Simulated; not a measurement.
Molecule: AlH₂, net charge 0, doublet state. 
Geometry from a B3LYP-D3(BJ)/def2-TZVP optimisation:
```xyz
3

Al     0.0874     0.0163     0.0646
H     -0.3521    -1.4588    -0.3706
H     -0.7845     1.2463    -0.4697
```
Charge 0, spin multiplicity 2.

Wanted: vertical ionisation energy (to the singlet state of charge +1; each state is the SCF solution reached for its spin), in eV. Cores are frozen in the correlated levels unless marked. Open shells are spin-unrestricted. No spin-orbit coupling. No relativistic terms. Basis-set limits of correlation are two-point, X^-3; Hartree-Fock from the larger set.

```tsv
level	program	vertical ionisation energy (eV)
HF/aug-cc-pV(Q+d)Z	unnamed code	7.70
SVWN5/def2-TZVPD	unnamed code	7.90
PBE/def2-TZVPD	unnamed code	7.93
PBE0/def2-TZVPD	unnamed code	8.00
```

**Question.** Predict the CCSD(T)/CBS(aug-cc-pV(T+d)Z,aug-cc-pV(Q+d)Z) result.

**Answer.** 7.87 eV
